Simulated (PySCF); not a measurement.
Zn(Br)(GeH3) (BrGeH₃Zn), SMILES [Zn]([Br])[GeH3]. Atoms are numbered in the order given.

```xyz
6

Zn     0.0000     0.0000    -0.0590
Br     0.0000     0.0000    -2.3061
Ge     0.0000     0.0000     2.3087
H      1.2413     0.7167     2.8682
H     -1.2413     0.7167     2.8682
H      0.0000    -1.4333     2.8682
```
Charge 0, spin multiplicity 1.

Geometry optimised at ωB97X-D3(BJ)/def2-SVP. The structure was generated by enumeration; whether it is a known compound was not checked.

Computed with IEF-PCM-B3LYP/def2-SVP in PySCF 2.14.0.

The values are the electrostatic part of the solvation free energy, E(continuum) − E(gas) at the gas-phase geometry, in a cavity of scaled van der Waals radii (PySCF's table); cavitation and dispersion terms are not included. A continuum can't describe solvent molecules that bind to the metal. In vacuum the orbital gap is 6.71 eV. The dipole moment in vacuum is 1.76 D.

Computed values in water (ε = 78.36), N,N-dimethylformamide (ε = 37.22), dimethylsulfoxide (ε = 46.83):
```json
[
 {"solvent": "water", "ε": "78.36", "ΔG(elec) (kcal/mol)": "-12.6", "dipole (D)": "2.04", "gap (eV)": "6.88"},
 {"solvent": "N,N-dimethylformamide", "ε": "37.22", "ΔG(elec) (kcal/mol)": "-12.3", "dipole (D)": "2.04", "gap (eV)": "6.88"},
 {"solvent": "dimethylsulfoxide", "ε": "46.83", "ΔG(elec) (kcal/mol)": "-12.4", "dipole (D)": "2.04", "gap (eV)": "6.88"}
]
```
